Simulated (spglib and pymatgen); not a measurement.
**LaSiNi in I4₁md**

Space group I4₁md (No. 109); a = b = 4.1852 Å, c = 13.9719 Å, α = β = γ = 90.00°

| atom | site | symmetry | x | y | z |
|---|---|---|---|---|---|
| La | 4a | 2mm. | 0.0000 | 0.0000 | 0.2518 |
| Si | 4a | 2mm. | 0.0000 | 0.0000 | 0.8318 |
| Ni | 4a | 2mm. | 0.0000 | 0.0000 | 0.6626 |

The cell is strained by +2 % along [111]; perpendicular directions and fractional coordinates are kept.

Q: What space group results, and how do the sites split?

A: Monoclinic, point group m (order 2, from 8), Pearson symbol mS12. Geometry alone; nothing is said of energy. Sites in one of the equivalent settings:

Space group Cc (No. 9); a = 5.937 Å, b = 5.919 Å, c = 7.661 Å, α = 90.00°, β = 111.98°, γ = 90.00°

| atom | site | symmetry | x | y | z |
|---|---|---|---|---|---|
| La | 4a | 1 | 0.1232 | 0.6250 | 0.4963 |
| Si | 4a | 1 | 0.0432 | 0.1250 | 0.3364 |
| Ni | 4a | 1 | 0.2124 | 0.1250 | 0.6747 |

Structure: Materials Project mp-7030, relaxed with DFT. Analysis: spglib and pymatgen, 0.01 Å.
